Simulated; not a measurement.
## Short convergence ladders for ZnF₂ (Cmm2, 6 atoms in the cell)

```
CELL_PARAMETERS angstrom
      4.67650     0.00000     0.00000
      0.00000     4.67650     0.00000
      0.00000     0.00000     3.11435
ATOMIC_POSITIONS crystal
  Zn 0.00000 0.00000 0.01605
  Zn 0.50000 0.50000 0.50000
  F  0.30300 0.30300 0.00000
  F  0.80300 0.19700 0.50000
  F  0.19700 0.80300 0.50000
  F  0.69700 0.69700 0.00000
```

Base method: PBE, PAW files (plane waves).

Base settings: basis.ecutwfc = 420 eV; kpoints.mp_grid.grid = 5 5 8; hamiltonian.xc = pbe; hamiltonian.pseudopotentials = {kind: paw} (the program's default PAW files); scf.occupations.method = fermi_dirac; scf.occupations.width = 0.01 eV.

The count of work is k-points × plane waves × bands × iterations; it is no time. Core times come from one kind of shared machine, to one figure; runs under 30 s give none.

**The cutoff for other potential files**

Level: DFT, PBE, plane waves, norm-conserving files (source: dft).

In this ladder: hamiltonian.pseudopotentials = {kind: nc, source: dft}.

The second cell is the first with its lattice scaled by 0.98.

The mesh stays at the base's, so the ladder's end is converged at best in this setting alone.

The first pressure column holds the program's estimate of the finite-basis (Pulay) stress, which hides part of the cutoff error; the other is without it.

```csv
basis.ecutwfc,free energy less the last step's (meV/atom),energy of the compressed cell less the first (meV/atom),pressure (GPa),pressure without the Pulay estimate (GPa),largest difference of a force vector from the last step's (eV/Å),count of work / last,core time / last (rough)
595 eV,14952.38,-11.38,-1.60,-817.71,0.522,0.11,–
725 eV,3717.15,67.29,13.90,-283.67,0.080,0.13,–
925 eV,285.42,51.21,7.90,-27.13,0.007,0.21,–
1120 eV,11.14,52.89,8.14,5.85,0.001,0.28,–
1320 eV,0.99,52.93,8.15,8.15,0.000,0.35,0.3
1585 eV,0.51,52.93,8.15,8.14,0.000,0.47,0.4
1980 eV,0.27,52.93,8.15,8.13,0.000,0.65,0.6
2640 eV,0.00,52.93,8.15,8.14,0.000,1.0,1
```

Coarsest basis.ecutwfc that holds the forces within 0.01 eV/Å of the last step, with all finer ones: 925 eV, at 0.21 of the last step's count of work; the step before is off by 0.080 eV/Å.

Coarsest basis.ecutwfc that holds the pressure within 0.1 GPa of the last step, with all finer ones: 1120 eV, at 0.28 of the last step's count of work; the step before is off by 0.25 GPa.

Coarsest basis.ecutwfc that holds the energy of the compressed cell less the first within 2 meV/atom of the last step, with all finer ones: 925 eV, at 0.21 of the last step's count of work; the step before is off by 14 meV/atom.

The energy difference between the two cells stays within 1 meV/atom of the last step's from 1120 eV on, the total only from 1320 eV on: much of the error is common to both cells and cancels.

At the lowest cutoff the pressure without the Pulay estimate lies 826 GPa under the last step's, the usual sign of Pulay stress in an incomplete plane-wave basis.

**The relaxed cell against the cutoff**

On ZnF2 (P4_2/mnm, 6 atoms in the cell): atoms on their sites.

In this ladder: relax = cell and atoms.

The mesh stays at the base's, so the ladder's end is converged at best in this setting alone.

| basis.ecutwfc | relaxed volume (Å³/atom) | relaxation steps |
|---|---|---|
| 250 eV | 11.608 | 30 |
| 295 eV | 12.155 | 29 |
| 355 eV | 12.187 | 14 |
| 420 eV | 12.198 | 9 |
| 505 eV | 12.197 | 7 |
| 630 eV | 12.192 | 7 |
| 840 eV | 12.191 | 7 |

Coarsest basis.ecutwfc that holds the relaxed volume within 0.012 Å³/atom of the last step, with all finer ones: 355 eV; the step before is off by 0.036 Å³/atom.

At the lowest cutoff the cell relaxes to a volume 4.8 % smaller than at the highest. The program relaxes on a stress corrected for the finite basis.

On the base run: the starting cell has typed, rounded lattice constants, without a prior relaxation at this level. Its lattice was rescaled by up to half a per cent. One atom was moved a little off its site on purpose.

Keys are those of the program.
